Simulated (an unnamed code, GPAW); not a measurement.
## Ballistic transport through heptane-1,7-dithiol between two Al chains, from relaxation to T(E)

How well does heptane-1,7-dithiol between two Al chains conduct once its atoms have relaxed, and how much do cheaper levels lose?

Calculated with GPAW 26.7.0 and the unnamed code; unnamed-code plane waves; relaxation of the junction with the lead ends held; PAW set soft_1, in the first sound run; inputs show where later runs differ.

Report form: the programs' logs are mostly left out.

### Step 1. The starting structure

The cell holds 37 atoms: 14 Al, 2 S, 14 H and 7 C. Its edges and angles: a = 10.703 Å, b = 11.859 Å, c = 42.806 Å, α = 90.0°, β = 90.0°, γ = 90.0°. Regions: left lead, 7 atoms (7 Al); channel, 23 atoms (2 S, 14 H and 7 C); right lead, 7 atoms (7 Al). Vacuum lies along a and b. The structure is stacked along c, and the current runs across the ab planes.

### Step 2. Relaxation

Transmission follows bond lengths closely, so the atoms between the held lead ends are relaxed first, from a slightly shaken start that lets symmetry break.

The input, input.yaml:

```yaml
crystal:
  lattice:
    - [10.70279868, 0.0, 0.0]
    - [0.0, 11.8592683521, 0.0]
    - [0.0, 0.0, 42.8063778036]
  atoms:
    - { symbol: Al, position: [0.5, 0.5, 0.0280332058] }
    - { symbol: Al, position: [0.5, 0.5, 0.0840996175] }
    - { symbol: Al, position: [0.5, 0.5, 0.1401660292] }
    - { symbol: Al, position: [0.5, 0.5, 0.1962324408] }
    - { symbol: Al, position: [0.5, 0.5, 0.2522988525] }
    - { symbol: Al, position: [0.502522433, 0.4988404632, 0.3074443135] }
    - { symbol: Al, position: [0.501846333, 0.5024169093, 0.3647993531] }
    - { symbol: S, position: [0.3272394906, 0.4115830489, 0.3843235943] }
[... 25 atom lines left out ...]
    - { symbol: Al, position: [0.5, 0.5, 0.8037675592] }
    - { symbol: Al, position: [0.5, 0.5, 0.8598339708] }
    - { symbol: Al, position: [0.5, 0.5, 0.9159003825] }
    - { symbol: Al, position: [0.5, 0.5, 0.9719667942] }
kpoints:
  mp_grid: { grid: [1, 1, 2] }
hamiltonian:
  xc: pbe
  pseudopotentials: { kind: paw, paw: { folder: soft_1 } }
scf:
  occupations: { method: fermi_dirac, width: 0.1 }
relax:
  f_tol: 0.03
  max_steps: 80
  constraints: [{ sites: [0, 1, 2, 3, 4, 32, 33, 34, 35, 36] }]
```

Started as:

```bash
$ dft run input.yaml --threads 4 --pin off --max-ram 8192MiB --backend cpu --events-out ev --progress --plain --runs-dir out
```

It took 18 min on 4 threads of Arm Neoverse V1, shared host; peak memory 5.6 GiB.

The steps of the relaxation (22 of 67):

```csv
step,energy less that of the first step (eV),largest force component (eV/Å)
1,0.0000,3.4901
4,-1.4806,0.3038
7,-1.7523,0.1571
10,-1.9372,0.2492
14,-2.0605,0.1548
17,-2.0935,0.0915
20,-2.1309,0.0565
23,-2.1722,0.0772
26,-2.2211,0.0908
29,-2.2756,0.0495
32,-2.3343,0.0605
36,-2.4558,0.1224
39,-2.4939,0.2505
42,-2.5147,0.0640
45,-2.5340,0.0495
48,-2.5435,0.1298
51,-2.5522,0.1855
54,-2.5628,0.1163
58,-2.5726,0.0764
61,-2.5762,0.0578
64,-2.5773,0.0215
67,-2.5779,0.0125
```

Relaxation steps 39, 41 were tried and not accepted.

The atoms that moved most (Å):

```csv
atom,dx,dy,dz,length
S30,-2.995,1.932,-0.716,3.635
H24,-2.642,2.036,-0.680,3.405
H27,-1.699,2.693,-0.518,3.226
C28,-1.894,1.932,-0.776,2.815
H18,-2.032,1.742,-0.819,2.799
C25,-2.064,1.630,-0.842,2.761
H26,-2.346,0.842,-1.103,2.726
H21,-0.998,2.379,-0.689,2.671
```

Numbers from this step:

```
free energy         : -11287.5311 eV
smearing term TS    : 0.5853 eV
symmetry operations : 1
```

The relaxation lowered the energy of the cell by 2.58 eV.

### Step 3. Plane waves, PBE

A plane-wave run comes first: its basis does not favour the atoms, so it serves as the reference for the orbital bases.

This step: unnamed-code plane waves; Landauer transmission by layers, zero bias; PAW set soft_1 (unnamed code).

The input, input.yaml:

```yaml
crystal:
  lattice:
    - [10.70279868, 0.0, 0.0]
    - [0.0, 11.8592683521, 0.0]
    - [0.0, 0.0, 42.8063778036]
  atoms:
    - { symbol: Al, position: [0.5, 0.5, 0.0280332058] }
    - { symbol: Al, position: [0.5, 0.5, 0.0840996175] }
    - { symbol: Al, position: [0.5, 0.5, 0.1401660292] }
    - { symbol: Al, position: [0.5, 0.5, 0.1962324408] }
    - { symbol: Al, position: [0.5, 0.5, 0.2522988525] }
    - { symbol: Al, position: [0.6700435365, 0.4965027369, 0.2929263062] }
    - { symbol: Al, position: [0.4588731813, 0.4745968263, 0.317880333] }
    - { symbol: S, position: [0.3024455992, 0.4685224091, 0.3520691106] }
[... 25 atom lines left out ...]
    - { symbol: Al, position: [0.5, 0.5, 0.8037675592] }
    - { symbol: Al, position: [0.5, 0.5, 0.8598339708] }
    - { symbol: Al, position: [0.5, 0.5, 0.9159003825] }
    - { symbol: Al, position: [0.5, 0.5, 0.9719667942] }
kpoints:
  mp_grid: { grid: [1, 1, 2] }
hamiltonian:
  xc: pbe
  pseudopotentials: { kind: paw, paw: { folder: soft_1 } }
scf:
  occupations: { method: fermi_dirac, width: 0.1 }
output:
  transmission:
    leads: [[0, 1]]
    e_range: [-2, 2]
    de: 0.025
    kmesh: [1, 1]
    reduced_basis: true
  write_potential: true
  write_density: true
  volumetric_format: npy
  elf: true
```

It took 2.3 h on 4 threads; peak memory 6.9 GiB.

Numbers from this step:

- free energy: -11287.5312 eV
- lead level: 0 eV from the Fermi level
- transmission at the Fermi level (one spin): 1.19e-7
- open channels of the lead at the Fermi level (one spin): 2
- step of the potential along the lead: 5.8 meV
- offset of the lead: 0 Å
- filling of the lead less its bulk value, in size: 16.5 meV
- conductance: 1.24e-7 G₀

One spin. Table of transmission, zone mean by energy, zero at the Fermi level:

```csv
energy (eV),"transmission, zone mean"
-2.000,9.5e-5
-1.925,0.451
-1.900,0.0116
-1.800,0.00261
-1.700,0.00439
-1.600,0.0158
-1.500,0.0159
-1.400,0.00104
-1.300,6.0e-5
-1.200,0
-1.100,0
-1.000,0
-0.900,0
-0.800,0
-0.700,0
-0.600,0
-0.500,0
-0.400,0
-0.300,3.0e-7
-0.200,3.0e-7
-0.100,2.1e-7
0.000,1.2e-7
0.100,7.8e-8
0.200,1.2e-7
0.300,3.7e-7
0.400,1.2e-6
0.500,3.9e-6
0.600,1.1e-5
0.700,2.6e-5
0.800,5.3e-5
0.900,9.1e-5
1.000,1.6e-4
1.100,2.4e-4
1.200,3.2e-4
1.300,3.8e-4
1.400,4.5e-4
1.500,5.2e-4
1.600,6.2e-4
1.700,7.6e-4
1.800,9.5e-4
1.900,0.00118
2.000,0.00145
```

One spin. The open channels, zone mean by energy, zero at the Fermi level:

energy (eV), open channels, zone mean and a bar:
```
   -2.000       1.00 ##########
   -1.800       1.00 ##########
   -1.600       1.00 ##########
   -1.400       1.00 ##########
   -1.200       0.00 
   -1.000       0.00 
   -0.800       0.00 
   -0.600       0.00 
   -0.400       0.00 
   -0.200       2.00 ####################
    0.000       2.00 ####################
    0.200       2.00 ####################
    0.400       2.00 ####################
    0.600       2.00 ####################
    0.800       2.00 ####################
    1.000       3.00 ##############################
    1.200       3.00 ##############################
    1.400       3.00 ##############################
    1.600       3.00 ##############################
    1.800       3.00 ##############################
    2.000       3.00 ##############################
```

Crystal 0, spin -, k parallel (0, 0); distinct values, listed up to 1.5 1/Å. Im kz of the slowest decaying states against energy, zero at the Fermi level:

```csv
energy (eV),decay 1 (Å⁻¹),decay 2 (Å⁻¹),decay 3 (Å⁻¹),decay 4 (Å⁻¹)
-2.0000,0.671,0.671,1.17,1.27
-1.7500,0.616,0.616,1.15,1.24
-1.5000,0.556,0.557,1.12,1.21
-1.2500,0.489,0.489,1.09,1.19
-1.0000,0.0791,0.411,0.411,1.06
-0.7500,0.104,0.314,0.314,1.03
-0.5000,0.116,0.169,0.169,0.993
-0.2500,0.121,0.960,1.07,1.11
0.0000,0.119,0.925,1.04,1.08
0.2500,0.110,0.889,1.01,1.05
0.5000,0.0937,0.851,0.974,1.02
0.7500,0.0633,0.811,0.940,0.989
1.0000,0.770,0.904,0.955,0.989
1.2500,0.726,0.867,0.920,0.954
1.5000,0.679,0.828,0.883,0.919
1.7500,0.628,0.788,0.845,0.882
2.0000,0.573,0.745,0.805,0.844
```

Crystal 0, spin -, k parallel (0, 0). Table of Re kz of states that move upwards by energy, zero at the Fermi level:

```csv
energy (eV),channel 1 (Å⁻¹),channel 2 (Å⁻¹),channel 3 (Å⁻¹)
-2.000,1.13,-,-
-1.900,1.15,-,-
-1.800,1.16,-,-
-1.700,1.18,-,-
-1.600,1.20,-,-
-1.500,1.22,-,-
-1.400,1.24,-,-
-1.300,1.27,-,-
-1.200,-,-,-
-1.100,-,-,-
-1.000,-,-,-
-0.900,-,-,-
-0.800,-,-,-
-0.700,-,-,-
-0.600,-,-,-
-0.500,-,-,-
-0.400,-,-,-
-0.300,0.166,0.167,-
-0.200,0.236,0.237,-
-0.100,0.290,0.290,-
0.000,0.335,0.335,-
0.100,0.374,0.375,-
0.200,0.410,0.411,-
0.300,0.443,0.443,-
0.400,0.474,0.474,-
0.500,0.503,0.503,-
0.600,0.530,0.530,-
0.700,0.556,0.556,-
0.800,0.581,0.581,-
0.900,0.604,0.605,-
1.000,-1.26,0.627,0.627
1.100,-1.24,0.649,0.649
1.200,-1.22,0.671,0.671
1.300,-1.20,0.691,0.691
1.400,-1.19,0.711,0.712
1.500,-1.17,0.731,0.731
1.600,-1.16,0.750,0.750
1.700,-1.15,0.768,0.769
1.800,-1.14,0.787,0.787
1.900,-1.12,0.804,0.805
2.000,-1.11,0.822,0.822
```

The electrostatic potential energy of an electron (with the applied field's), less the Fermi level, planar mean oscillates, so the rows of the table below give means over windows of 1 Å about each position, cut where the curve ends. Its first 14 maxima inside the range that stand out by 2 % of the span (Å: eV): 2.4: 4.00, 4.8: 4.00, 7.1: 3.96, 9.7: 3.96, 11.6: 3.56, 14.3: 3.45, 15.9: 3.68, 17.2: 3.43, 18.4: 3.44, 19.8: 3.36, 21.0: 3.38, 22.3: 3.33, 23.6: 3.43, 24.8: 3.44. Its first 14 minima: 0.9: 3.57, 3.3: 3.58, 6.2: 3.56, 8.2: 3.52, 11.3: 3.51, 13.1: 2.98, 15.0: 3.26, 16.6: 3.01, 17.8: 2.90, 19.2: 2.84, 20.4: 2.81, 21.7: 2.80, 22.9: 2.81, 24.2: 2.88.

Table of electrostatic potential energy of an electron (with the applied field's), less the Fermi level, planar mean by z; means over each step:

z (Å), electrostatic potential energy of an electron (with the applied field's), less the Fermi level, planar mean (eV) and a bar from the least value:
```
        0       3.90 ##############################
        1       3.61 ####################
        2       3.81 ###########################
        3       3.73 ########################
        4       3.66 #####################
        5       3.87 #############################
        6       3.57 ###################
        7       3.84 ############################
        8       3.60 ####################
        9       3.68 ######################
       10       3.78 ##########################
       11       3.55 ##################
       12       3.47 ###############
       13       3.13 ###
       14       3.41 #############
       15       3.30 #########
       16       3.45 ##############
       17       3.22 ######
       18       3.12 ###
       19       3.07 #
       20       3.09 ##
       21       3.18 #####
       22       3.06 #
       23       3.04 
       24       3.13 ###
       25       3.29 #########
       26       3.31 #########
       27       3.42 #############
       28       3.44 ##############
       29       3.63 #####################
       30       3.44 ##############
       31       3.59 ###################
       32       3.46 ###############
       33       3.78 ##########################
       34       3.61 ####################
       35       3.69 ######################
       36       3.79 ##########################
       37       3.59 ###################
       38       3.89 ##############################
       39       3.60 ###################
       40       3.80 ##########################
       41       3.72 ########################
       42       3.65 #####################
```

The valence density, planar mean oscillates, so the rows of the table below give means over windows of 2 Å about each position, cut where the curve ends. Its first 14 maxima inside the range that stand out by 2 % of the span (Å: e/Å³): 2.4: 0.0112, 4.8: 0.0113, 7.0: 0.0112, 9.4: 0.0111, 11.7: 0.0170, 13.1: 0.0173, 14.9: 0.0341, 16.6: 0.0431, 17.8: 0.0437, 19.2: 0.0438, 20.4: 0.0441, 21.7: 0.0442, 22.9: 0.0442, 24.2: 0.0440. Its first 14 minima: 1.2: 0.00802, 3.6: 0.00805, 5.9: 0.00811, 8.3: 0.00795, 10.6: 0.00951, 12.3: 0.0158, 13.7: 0.0165, 15.9: 0.0261, 17.2: 0.0324, 18.4: 0.0293, 19.8: 0.0317, 21.0: 0.0290, 22.3: 0.0322, 23.6: 0.0281.

Table of valence density, planar mean by z; means over each step:

z (Å), valence density, planar mean (e/Å³) and a bar from the least value:
```
        0     0.0102 #
        2     0.0100 #
        4     0.0097 
        6     0.0096 
        8     0.0096 
       10     0.0105 #
       12     0.0158 #######
       14     0.0230 ##############
       16     0.0335 ##########################
       18     0.0362 ############################
       20     0.0377 ##############################
       22     0.0377 ##############################
       24     0.0354 ############################
       26     0.0251 #################
       28     0.0099 #
       30     0.0107 #
       32     0.0103 #
       34     0.0098 
       36     0.0100 #
       38     0.0102 #
       40     0.0100 #
       42     0.0093
```

ELF in the cb plane at fractional x = 0.390, with atoms of C and H and S and Al within 0.2 Å of it. It is the smooth field of the valence electrons, not physical close to the nuclei.

Ten even steps from '0' (0.00 × 1e-1) to '9' (9.97 × 1e-1), each cell a mean:
```
00000000000000000000000000000000000000000000
00000000000000000000000000000000000000000000
00000000000000000000000000000111100000000000
00000000000000000000000000001233321000000000
00000000000000000011000000024566643100000000
00012100001320000233210000146888875310000000
00047620016884001467642000268999987521000001
00289971028998202788874100379999998631000122
10499993039999302788886311589976678752112333
20389993027998313652267523689834358864223555
31268765346424655762278733799851278875346776
65675268678626876776788732698753588876557777
84588588557655667643466645787532467876567877
64565346787311589841123567887411246776566776
79984017999500699961002468875210135555445555
89996017999700499960001357764100023333333333
69996004999500158620000245542000011111111111
27983001576200012100000123221000000000000000
02430000021000000000000001100000000000000000
00000000000000000000000000000000000000000000
00000000000000000000000000000000000000000000
00000000000000000000000000000000000000000000
00000000000000000000000000000000000000000000
00000000000000000000000000000000000000000000
```
Columns run along c (16.0 Å, from fractional 0.43 to 0.81 of the cell), rows up along b (11.9 Å). Atoms in or near the plane, at fractional coordinates: H at (0.45, 0.36), H at (0.47, 0.60), H at (0.51, 0.38), H at (0.53, 0.63), C at (0.54, 0.54), S at (0.60, 0.58), Al at (0.70, 0.59).

Valence density in the cb plane at fractional x = 0.390, with atoms of C and H and S and Al within 0.2 Å of it. It is the smooth field of the valence electrons, not physical close to the nuclei.

Ten steps, logarithmic in the rise over the least value, from '0' (0.0 e/Å³) to '9' (1.7 e/Å³), each cell a mean:
```
00000000000000000000000000000000000000000000
00000000000000000000000000000000000000000000
00000000000000000000000000000000000000000000
00000000000000000000000000000000000000000000
00000000000000000000000000000000000000000000
00000000000000000000000000000111110000000000
00000000001111001122221100112233322110000000
00123321113453212456553211123444443211000000
21257753236886434688876432344554454332111111
32469975347998655788887544455543455433222222
55579987668999877888898654555554455544333333
87899999889999988888887654555544455544444444
99999999999877888765555544444333334444444444
99987667998645688753333344433222222333333333
79985346897433467642111222221111111122222222
68974224675311234321000111110000000011111111
34542111222100011100000000000000000000000000
11110000000000000000000000000000000000000000
00000000000000000000000000000000000000000000
00000000000000000000000000000000000000000000
00000000000000000000000000000000000000000000
00000000000000000000000000000000000000000000
00000000000000000000000000000000000000000000
00000000000000000000000000000000000000000000
```
Columns run along c (16.0 Å, from fractional 0.43 to 0.81 of the cell), rows up along b (11.9 Å). Atoms in or near the plane, at fractional coordinates: H at (0.45, 0.36), H at (0.47, 0.60), H at (0.51, 0.38), H at (0.53, 0.63), C at (0.54, 0.54), S at (0.60, 0.58), Al at (0.70, 0.59).

Electrostatic potential energy in the cb plane at fractional x = 0.390, with atoms of C and H and S and Al within 0.2 Å of it. With pseudopotentials it is smooth inside the atoms' cores, unlike the true potential.

Ten even steps from '0' (-33 eV) to '9' (1 eV), each cell a mean:
```
99999999999999999999999999999999999999999999
99999999999999999999999999999999999999999999
99999999999999999999999999999999999999999999
99999999999999999999999999999999999999999999
99999999999999999999999999999999999999999999
99999999999999999999999999999999999999999999
99999999999999999999999999999999999999999999
99999999999999998999999999999999998767899999
99899999747999961699986323799999974454689999
95279998404899861489971000378888864895589999
96368998412688710037762000376557874554688888
84126666100343410034246435764336887656888888
33124001422500166675258889875457899889998888
05775001788842589997568999987778999999999889
27998514899961389998558999999999999999999999
48999614899985799999889999999999999999999999
79999988999999999999999999999999999999999999
99999999999999999999999999999999999999999999
99999999999999999999999999999999999999999999
99999999999999999999999999999999999999999999
99999999999999999999999999999999999999999999
99999999999999999999999999999999999999999999
99999999999999999999999999999999999999999999
99999999999999999999999999999999999999999999
```
Columns run along c (16.0 Å, from fractional 0.40 to 0.77 of the cell; values clipped at the 3rd and 97th percentile), rows up along b (11.9 Å). Atoms in or near the plane, at fractional coordinates: H at (0.45, 0.36), H at (0.47, 0.60), H at (0.51, 0.38), H at (0.53, 0.63), C at (0.54, 0.54), S at (0.60, 0.58), Al at (0.70, 0.59).

The largest of the program's own error estimates on the conductance is 9.4 %. T at the Fermi level is 1.2e-7 of 2 open channels a spin.

[end of part 1 of 2]

[Logs are printed without paths, hosts, clocks, repeated set-up lines and the standing remarks that a program may print on its own settings, such as how far it seeks lower states.]

[Hosts, paths, dates, database ids (printed as entryN), source tags and the programs' standing remarks are cut or masked in the printed files.]
